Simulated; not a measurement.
# Relaxation of the atoms of CsP3Zr2O12 (P1, 36 atoms in the cell) at several settings

```xyz
36
Lattice="4.2879 2.4756 8.3020 -4.2879 2.4756 8.3020 0.0000 -4.9512 8.3020" Properties=species:S:1:pos:R:3 pbc="T T T"
Cs    -0.1167    -0.0681    -0.0443
Cs     0.0571    -0.0415    12.4265
P      1.9639     2.5879    14.5471
P     -2.9791     0.2173    14.5093
P      1.1560    -2.8766    14.4902
P     -1.8208    -2.5257    10.4530
P      3.1518    -0.3123    10.3547
P     -1.3034     2.7871    10.4839
Zr    -0.1101     0.0077     3.8308
Zr     0.0517     0.0021     8.5622
Zr     0.0197     0.0825    21.0589
Zr    -0.0197    -0.0069    16.3750
O      0.5625    -3.4929    13.1331
O      2.7775     2.1831    13.3422
O     -3.2146     1.2574    13.2797
O      1.0746     1.2060     7.4677
O      0.5227    -1.5124     7.5339
O     -1.6166     0.2951     7.4120
O     -0.4832     3.5286    11.6955
O     -2.6292    -2.2431    11.6564
O      3.1487    -1.1174    11.6284
O     -1.0445    -1.2124    17.3540
O     -0.5313     1.4749    17.4706
O      1.8058    -0.2290    17.5424
O      0.6385    -1.3580    14.7985
O      0.9729     1.1809    14.8511
O     -1.6745     0.2845    14.9182
O      2.5484    -2.7637    14.2094
O     -3.7799    -0.9999    14.1847
O      0.9679     3.6837    14.1790
O     -0.6778     1.3865    10.0116
O     -0.9097    -1.2136    10.0208
O      1.6895    -0.1573     9.9785
O     -2.7753     2.6000    10.6317
O      3.6675     0.9651    10.6988
O     -1.0904    -3.5994    10.8108
```

Base: PBEsol, default PAW files made with PBE. Its settings: basis.ecutwfc = 420 eV; kpoints.mp_grid.grid = 2 2 2; hamiltonian.xc = pbesol; hamiltonian.pseudopotentials = {kind: paw} (the program's default PAW files); scf.occupations.method = gaussian; scf.occupations.width = 0.1 eV. Starting volume 14.69 Å³ per atom.

Each line gives the change from the base single point and the result:

- atoms moved at random; scf.convergence.dr2_threshold: default (1e-07 eV) → 0.001 eV; relax: default → atoms; relax.f_tol: default → 0.03 eV/Å: pressure 1.99 GPa; largest force (vector length) 0.014 eV/Å; relaxation steps 7; free energy against the base single point -283.0 meV/atom.
- atoms moved at random; relax: default → atoms; relax.f_tol: default → 0.03 eV/Å: pressure 1.99 GPa; largest force (vector length) 0.012 eV/Å; relaxation steps 7; free energy against the base single point -283.0 meV/atom.
- atoms moved at random; relax: default → atoms; relax.f_tol: default → 0.005 eV/Å: pressure 1.98 GPa; relaxation steps 8; free energy against the base single point -283.0 meV/atom.

The starting cell comes from a database of published, mostly measured structures (it also holds non-ambient and calculated ones), without a prior relaxation at this level. Its atoms were displaced at random from the sites of space group no. 167. In the base run, forces exceed 1 eV/Å. The program's pressure includes its estimate of the finite-basis (Pulay) stress.

Keys are those of the program.
